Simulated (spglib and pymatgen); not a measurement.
PIr2: cubic, a = 5.5575 Å, b = 5.5575 Å, c = 5.5575 Å, α = 90.00°, β = 90.00°, γ = 90.00°.

Q: Compute d for (231) and (323) and their interplanar angle.

A: d(231) = 1.485 Å, d(323) = 1.185 Å, angle between normals 31.3°; both lie in the zone [7 -3 -5].

Q: Give the spacings of the planes (-1 2 1) and (3 -1 -2) and the angle between them.

A: d(-1 2 1) = 2.269 Å, d(3 -1 -2) = 1.485 Å, angle between normals 139.8°; both lie in the zone [-3 1 -5].

Q: Give the spacings of the planes (3 3 -2) and (-2 1 2) and the angle between them.

A: d(3 3 -2) = 1.185 Å, d(-2 1 2) = 1.852 Å, angle between normals 119.8°; both lie in the zone [8 -2 9].

Structure: Materials Project mp-2082, relaxed with DFT. Worked out with spglib and pymatgen to 0.01 Å.
